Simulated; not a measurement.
Output of an unnamed-code run (abridged):

```
WARN dft: RAYON_NUM_THREADS=1 ignored (pool sized by the plan → 1); use --threads N
Pseudopotentials: kind: paw
Pseudopotential: Zn, paw, valence charge 12
Pseudopotential: F, paw, valence charge 7
Crystal: 6 atoms, lattice volume = 68.110 Å³
Basis set: ecut = 420.4159175005146 eV, 1347 PW (Γ), exchange–correlation on 64×64×48 points (8 copies of the dense FFT grid, shifted against one another)
Bands: 32, of which v1, the nominal top of the filled ones, is band 26 counted from 1 (25 counted from 0)
Symmetry: 4 space group operations
Space group: Cmm2 (ITA 35), of the structure as read, at distance tolerance 4.1e-5 Å
k-points: 45 of 200 (time reversal used)
Initial density: superposition of atomic densities (chi_scale 0.1, normalization cell, long waves kept (reshape's long-wave potential 0.02 eV rms))
Initial wavefunctions: pseudopotential atomic-orbital guess
Eigensolver: davidson
Functional: x = pbe(κ = 0.804, μ = 0.2195149727645171), c = pbe(β = 0.06672455060314922)
SCF iter   1: F=—  HF=-9880.506555 eV  |F-HF|=—  |Δ(HF+E_count)|=         —  Δρ=2.02e-1  dr2=1.68e1  ethr=3.10e-3  ⟨swp⟩=6.0  Hψ=6309  notcnv=0
all-band conjugate gradients solve this SCF's bands
preconditioner: auto → Resta (q_TF=auto, 2.608 Å⁻¹)
SCF iter   2: F=—  HF=-9874.739259 eV  |F-HF|=—  |Δ(HF+E_count)|=    5.77e0  Δρ=4.20e-2  dr2=9.39e-1  ethr=3.10e-3  ⟨swp⟩=3.0  Hψ=4036  notcnv=0  defer=83
SCF iter   3: F=—  HF=-9874.145519 eV  |F-HF|=—  |Δ(HF+E_count)|=   5.94e-1  Δρ=2.52e-2  dr2=4.26e-1  ethr=1.81e-3  ⟨swp⟩=2.0  Hψ=2969  notcnv=0  defer=83
SCF iter   4: F=—  HF=-9874.047163 eV  |F-HF|=—  |Δ(HF+E_count)|=   9.84e-2  Δρ=1.19e-2  dr2=3.27e-2  ethr=8.20e-4  ⟨swp⟩=3.0  Hψ=2765  notcnv=0  defer=83
SCF iter   5: F=—  HF=-9874.088028 eV  |F-HF|=—  |Δ(HF+E_count)|=   4.09e-2  Δρ=7.39e-3  dr2=2.33e-2  ethr=6.28e-5  ⟨swp⟩=3.0  Hψ=3086  notcnv=0  defer=83
SCF iter   6: F=—  HF=-9874.080260 eV  |F-HF|=—  |Δ(HF+E_count)|=   7.77e-3  Δρ=2.24e-3  dr2=2.02e-3  ethr=4.47e-5  ⟨swp⟩=2.5  Hψ=2571  notcnv=0  defer=83
SCF iter   7: F=—  HF=-9874.080095 eV  |F-HF|=—  |Δ(HF+E_count)|=   1.65e-4  Δρ=5.68e-4  dr2=1.22e-4  ethr=3.88e-6  ⟨swp⟩=2.0  Hψ=2534  notcnv=0  defer=83
SCF iter   8: F=—  HF=-9874.080133 eV  |F-HF|=—  |Δ(HF+E_count)|=   3.88e-5  Δρ=9.61e-5  dr2=4.09e-6  ethr=2.35e-7  ⟨swp⟩=2.0  Hψ=2528  notcnv=0  defer=83
SCF iter   9: F=—  HF=-9874.080109 eV  |F-HF|=—  |Δ(HF+E_count)|=   2.42e-5  Δρ=2.74e-5  dr2=2.88e-7  ethr=7.86e-9  ⟨swp⟩=2.0  Hψ=2284  notcnv=0  defer=83
SCF iter  10: F=-9874.080109 eV  HF=-9874.080109 eV  |F-HF|=4.39e-8  |Δ(HF+E_count)|=   3.42e-8  Δρ=1.32e-5  dr2=6.71e-8  ethr=1.92e-10  ⟨swp⟩=11.4  Hψ=7372  notcnv=0
SCF 1 converged in 10 iterations: F = -9874.080109 eV  dr2 = 6.71e-8
SCF converged after 10 iterations
Free energy (F): -9874.080109 eV
Harris-Foulkes:  -9874.080109 eV  (|F-HF|=4.39e-8)
Internal energy: -9874.080109 eV  (E = F + TS)
E sigma→0 (E₀):  -9874.080109 eV
Fermi energy:    5.821318 eV
--- Per-component energies (eV) ---
  E_band       = -93.016952
  E_kinetic    = 1083.166274
  E_local      = -6188.161239  (includes V_loc(G=0)·N_el)
  E_nonlocal   = 2010.710874
  E_hartree    = 2322.355302
  E_xc         = -461.669053
  E_vxc        = -492.997696  (∫ρ·V_xc dr)
  E_paw        = -4627.563707  (= ΣΔE_a)
  E_vpaw       = -1150.448429  (= ΣTr[D̂ρ^β])
  E_aug_tail   = 0.002377  (compensation charges beyond the density's cutoff)
  E_ewald      = -4012.920937
  E_smearing   = -0.000000  (= −TS)
  E_closure    = 0.000000  (closes the sum)
  Σ components = -9874.080109   (vs F -9874.080109, Δ=0.00e0)
--- Forces (eV/Å), atoms counted from 1 ---
  atom   1  Zn     0.00000000     0.00000000    -0.44932642
  atom   2  Zn    -0.00000000    -0.00000000     0.00411932
  atom   3  F     -0.03165517    -0.03165517    -0.00802947
  atom   4  F     -0.05180860     0.05180860     0.23063260
  atom   5  F      0.05180860    -0.05180860     0.23063260
  atom   6  F      0.03165517     0.03165517    -0.00802947
  max |Σ_I F_I| component: 8.45e-7 eV/Å
--- Stress (GPa, compression-positive) ---
        8.193749      -0.114238      -0.000000
       -0.114238       8.193749      -0.000000
       -0.000000      -0.000000       9.348568
  P = ⅓ Tr σ = 8.5787 GPa (85.787 kbar)
  The stress holds the Pulay correction. Without it, at fixed plane waves, as pw.x and ABINIT print it: P = 8.0209 GPa
--- Band table (eV; the first three rows and the last of 45) ---
  k-point 0: bands = ["-18.0133", "-17.2062", "-17.1992", "-17.1527", "-2.3746", "-1.4724", "-0.6861", "-0.6716", "-0.6452", "0.5062", "0.5113", "0.6199", "0.8865", "0.9512", "0.9869", "0.9967", "1.0571", "1.4589", "1.8952", "2.3388", "2.3880", [...]
  k-point 1: bands = ["-17.9590", "-17.1981", "-17.1912", "-17.1598", "-2.2480", "-1.4212", "-0.7207", "-0.7076", "-0.5510", "0.2164", "0.6379", "0.6379", "0.7437", "0.8914", "0.9030", "0.9519", "1.0479", "1.6054", "1.7958", "2.3206", "2.4173", [...]
  k-point 2: bands = ["-17.8117", "-17.1923", "-17.1785", "-17.1716", "-1.9041", "-1.2984", "-0.7226", "-0.7111", "-0.4012", "-0.2848", "0.2353", "0.6043", "0.6095", "0.9035", "0.9147", "0.9280", "1.0342", "1.3395", "2.1430", "2.2715", "2.4554", [...]
  k-point 44: bands = ["-17.3747", "-17.3694", "-17.1981", "-17.1785", "-1.6236", "-1.5330", "-0.9343", "-0.7918", "-0.6234", "-0.3333", "-0.1821", "-0.1452", "0.6939", "0.7483", "1.0988", "1.1058", "1.2895", "1.3656", "2.2169", "2.2809", "2.4124", [...]
```

The structure:

```xyz
6
Lattice="4.6765 0.0000 0.0000 0.0000 4.6765 0.0000 0.0000 0.0000 3.1143" Properties=species:S:1:pos:R:3 pbc="T T T"
Zn     0.0000     0.0000     0.0500
Zn     2.3382     2.3382     1.5572
F      1.4170     1.4170     0.0000
F      3.7552     0.9213     1.5572
F      0.9213     3.7552     1.5572
F      3.2595     3.2595     0.0000
```

**Question.** Write an input that gives this output.

**Answer.** Other spellings and defaults could give the same log, and not every line can be read from it. The input that was run (DFT, PBE, plane waves, PAW files):

Input for the unnamed code:
```yaml
crystal:
  lattice:
    - [4.676500, 0.000000, 0.000000]
    - [0.000000, 4.676500, 0.000000]
    - [0.000000, 0.000000, 3.114350]
  atoms:
    - { symbol: Zn, position: [0.000000, 0.000000, 0.016055] }
    - { symbol: Zn, position: [0.500000, 0.500000, 0.500000] }
    - { symbol: F, position: [0.303000, 0.303000, 0.000000] }
    - { symbol: F, position: [0.803000, 0.197000, 0.500000] }
    - { symbol: F, position: [0.197000, 0.803000, 0.500000] }
    - { symbol: F, position: [0.697000, 0.697000, 0.000000] }
basis:
  ecutwfc: 30.9 Ry
kpoints:
  mp_grid:
    grid: [5, 5, 8]
hamiltonian:
  xc: pbe
  pseudopotentials:
    paw: { folder: ./paw }
    kind: paw
scf:
  occupations:
    method: fermi_dirac
    width: 0.0007 Ry
output:
  forces: true
  eigenvalues: true
  stress: true
```

The starting cell has typed, rounded lattice constants, without a prior relaxation at this level. Its lattice was rescaled by up to half a per cent. One atom was moved a little off its site on purpose. With a pressure of about 9 GPa the cell is away from its equilibrium volume at this level. The unnamed code's pressure includes its estimate of the finite-basis (Pulay) stress. Without the estimate this run gives 8.02 GPa.

The unnamed code is an electronic-structure program.
